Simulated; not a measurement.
Consider GeH/GeH (chair multilayer).

The cell holds 8 atoms: 4 Ge and 4 H. Its edges and angles: a = 4.047 Å, b = 4.047 Å, c = 40.600 Å, α = 90.0°, β = 90.0°, γ = 120.0°. Regions: layer 1 (GeH), 4 atoms (2 Ge and 2 H); layer 2 (GeH), 4 atoms (2 Ge and 2 H). Vacuum lies along c.

```xyz
8
Lattice="4.0469 0.0000 0.0000 -2.0234 3.5047 0.0000 0.0000 0.0000 40.6000" Properties=species:S:1:pos:R:3
Ge    0.0000    2.3365   18.2442
Ge    2.0234    1.1682   17.5093
H     0.0000    2.3365   19.7908
H     2.0234    1.1682   15.9590
Ge    0.0000    2.3365   23.0907
Ge    2.0234    1.1682   22.3558
H     0.0000    2.3365   24.6410
H     2.0234    1.1682   20.8092
```

The structure was relaxed with PBE-D3(BJ). In the band run's own cell and settings the largest force is 0.05 eV/Å. The runs that relaxed it are not among those shown.

Gaps computed with an electronic-structure code without a self-energy: PBE 0.97 eV, PBE+SOC 0.87 eV and HSE06 1.86 eV.

Q: Estimate the G0W0@PBE gap with 3×3×1 mesh, 462 empty bands, screening to 50 eV, PAW set soft_1 files.

About 1.60 eV: on its mesh the run moves the gap from 0.95 eV by +0.66 eV. Among the scalar-relativistic levels given, HSE06 is nearest (+0.26 eV). Spin-orbit coupling is not in that value; its −0.09 eV at the PBE level would bring it to about 1.51 eV. Bands and cutoff are finite, so the gap is not at the basis limit. The miss can reach some tenths of an eV and take either sign; the mesh is an error of its own. The mesh in the plane is coarse for a sheet; gap and any exciton binding can still move on denser ones. The many-body steps are scalar-relativistic: spin-orbit coupling is not in them.

Measured cost of this study's runs, whether or not they are used above (GeH, 8 atoms, cutoff 420 eV), all on 4 threads of AMD EPYC 9R45 (Zen 5), shared host:

| run | level | k-mesh | empty bands | screening cutoff | frequencies | wall time |
| --- | --- | --- | --- | --- | --- | --- |
| SCF and bands | PBE | 6×6×1 | – | – | – | 2.9 s |
| G0W0 | PBE | 3×3×1 | 462 | 50 eV | contour deformation | 16 s |
| SCF and bands | HSE06 | 3×3×1 | – | – | – | 32 s |
| SCF and bands | PBE, spin-orbit | 6×6×1 | – | – | – | 11 s |

[Paths, hosts, dates, memory and timing lines, banners, echoed tables and standing remarks are left out of the program output.]

[Logs are printed without paths, hosts, clocks, repeated set-up lines and the standing remarks that a program may print on its own settings, such as how far it seeks lower states.]

[Runs of the session that timed out or met a known fault of the program may be left out.]

[Cells called generated may have been cut or substituted from an entry of the Crystallography Open Database or the Materials Project.]

[Hosts, paths, dates, database ids (printed as entryN), source tags and the programs' standing remarks are cut or masked in the printed files.]
